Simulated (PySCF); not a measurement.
Gas-phase reaction: GeCl₂ + 6 H + GeF₄ = 2 GeH₂F₂ + 2 HCl

Energies from PySCF (xtb for GFN2), thermal terms from the rigid-rotor harmonic-oscillator model, ideal gas at 1 bar. † marks an energy on the PBE0/def2-TZVP geometry and frequencies; other levels use their own. CCSD(T) freezes the core. 6-31G* has spherical d functions here. Open shells (unrestricted): H (multiplicity 2); the rest are closed-shell singlets. GFN2 has no spin-polarisation term. B3LYP is the form with VWN-RPA correlation. Ge: all electrons, no relativistic terms. GeH₂F₂: computed as isolated molecules; such fragments, hydroxides, amides, oligomers or adducts are transient or little studied in the gas. CCSD(T) isn't extrapolated to the basis-set limit; its ΔH°(298 K) is -1213.0 kJ in def2-SVP and -1255.0 kJ in def2-TZVPP. The harmonic model lacks anharmonicity and excited electronic states, which grow with temperature; levels with a mode under 35 cm⁻¹ are left out.

```json
[
 {"level": "B3LYP/6-31G*", "ΔE electronic, kJ": "-1293", "ΔH°(298 K), kJ": "-1206", "ΔS°(298 K), J/K": "-361", "ΔG°(800 K), kJ": "-898"},
 {"level": "B3LYP/def2-TZVP†", "ΔE electronic, kJ": "-1335", "ΔH°(298 K), kJ": "-1247", "ΔS°(298 K), J/K": "-359", "ΔG°(800 K), kJ": "-940"},
 {"level": "CCSD(T)/def2-SVP†", "ΔE electronic, kJ": "-1301", "ΔH°(298 K), kJ": "-1213", "ΔS°(298 K), J/K": "-359", "ΔG°(800 K), kJ": "-906"},
 {"level": "CCSD(T)/def2-TZVPP†", "ΔE electronic, kJ": "-1343", "ΔH°(298 K), kJ": "-1255", "ΔS°(298 K), J/K": "-359", "ΔG°(800 K), kJ": "-948"},
 {"level": "GFN2-xTB", "ΔE electronic, kJ": "-1500", "ΔH°(298 K), kJ": "-1427", "ΔS°(298 K), J/K": "-364", "ΔG°(800 K), kJ": "-1118"},
 {"level": "HF/6-31G*", "ΔE electronic, kJ": "-1020", "ΔH°(298 K), kJ": "-925", "ΔS°(298 K), J/K": "-359", "ΔG°(800 K), kJ": "-617"},
 {"level": "HF/def2-TZVP†", "ΔE electronic, kJ": "-1042", "ΔH°(298 K), kJ": "-955", "ΔS°(298 K), J/K": "-359", "ΔG°(800 K), kJ": "-648"},
 {"level": "PBE/def2-SVP", "ΔE electronic, kJ": "-1248", "ΔH°(298 K), kJ": "-1164", "ΔS°(298 K), J/K": "-361", "ΔG°(800 K), kJ": "-856"},
 {"level": "PBE0/def2-SVP†", "ΔE electronic, kJ": "-1279", "ΔH°(298 K), kJ": "-1192", "ΔS°(298 K), J/K": "-359", "ΔG°(800 K), kJ": "-885"},
 {"level": "r2SCAN/def2-TZVP†", "ΔE electronic, kJ": "-1303", "ΔH°(298 K), kJ": "-1215", "ΔS°(298 K), J/K": "-359", "ΔG°(800 K), kJ": "-909"},
 {"level": "ωB97M-V/def2-TZVP†", "ΔE electronic, kJ": "-1319", "ΔH°(298 K), kJ": "-1231", "ΔS°(298 K), J/K": "-359", "ΔG°(800 K), kJ": "-925"}
]
```
ΔH° is lowest at GFN2-xTB and highest at HF/6-31G*. No reference value is set beside these.
